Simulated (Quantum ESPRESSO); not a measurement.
Quantum ESPRESSO 7.5, DFT, PBE, plane waves, PseudoDojo 0.5 standard norm-conserving PBE (local tails restored to the Coulomb form): diamond, atoms displaced (C64), 64 atoms. Basis and mesh were picked for this test and aren't claimed converged.

```fortran
&CONTROL
  calculation = 'scf'
  pseudo_dir = './pseudo'
  outdir = './out'
  tprnfor = .true.
  tstress = .false.
/
&SYSTEM
  ibrav = 0
  nat = 64
  ntyp = 1
  ecutwfc = 82.0
  ecutrho = 328.0
  occupations = 'fixed'
/
&ELECTRONS
  conv_thr = 6.4e-08
/
ATOMIC_SPECIES
C 12.0110 C.upf
CELL_PARAMETERS angstrom
  7.134000000000   0.000000000000   0.000000000000
  0.000000000000   7.134000000000   0.000000000000
  0.000000000000   0.000000000000   7.134000000000
ATOMIC_POSITIONS crystal
C   0.000106000000   0.001980000000   0.997014000000
C   0.127019000000   0.116315000000   0.132085000000
C   0.004871000000   0.252487000000   0.248472000000
C   0.121268000000   0.378120000000   0.382524000000
... (57 lines of coordinates left out) ...
C   0.872017000000   0.622219000000   0.870810000000
C   0.744506000000   0.753959000000   0.500451000000
C   0.871999000000   0.873918000000   0.628660000000
K_POINTS gamma
```

The program reports k-points computed: 1, bands: 128, electrons: 256, G-vectors of the density: 122921, FFT grid: 80×80×80.

Machine: one whole node, AMD EPYC (Zen 5), 96 cores on 1 socket, no SMT, 12 L3 cache groups; 94 cores' worth of CPU time may be used.

Times are wall-clock medians of two to five runs, from launch to exit, with nothing else on the machine. Processes are pinned to neighbouring cores unless said otherwise. The build: conda-forge: Open MPI 5.0, OpenMP, OpenBLAS 0.3.34 (pthreads), FFTW, ScaLAPACK, ELPA; another build can shift the numbers. Scratch files lie in a memory file system.

Started as
```bash
OMP_NUM_THREADS=1 mpirun -np 16 pw.x -nk 1 -in pw.in
```
(16 ranks, ecutwfc = 82 Ry, ecutrho = 328 Ry) it takes 3.0 s and 10 SCF iterations.

Problem. Predict the time once the run is changed to ecutwfc = 49 Ry, ecutrho = 196 Ry.

Solution. About 1.9 s (3 runs within 1 %): 1.6× as fast. Change in the result: energy 190 meV/atom, forces (largest component) 160 meV/Å.
